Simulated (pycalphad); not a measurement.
All values are pycalphad results on the COST 507 light-alloy database (1999) (1 atm), not direct measurements. The database dates from 1999; later assessments differ in places, in temperatures and in the compounds included. Kinetics are ignored, which matters at the lower temperatures.

Task: How does the equilibrium phase assembly of Zr-22.15V (at.%) change on cooling from 2127 °C to 247 °C?

Result: 
```csv
T (°C),phases above,phases below
1581.7,LIQUID,BCC_A2 + LIQUID
1237.0,BCC_A2 + LIQUID,BCC_A2 + V2ZR
789.8,BCC_A2 + V2ZR,HCP_A3 + V2ZR
```
Changes were sought between steps of 40 K, so a narrower field can be missed.

Database names, with the compositions (at.%) that they take in these runs: V2ZR: V 67 Zr 33. BCC_A2 is bcc; HCP_A3 is hcp.
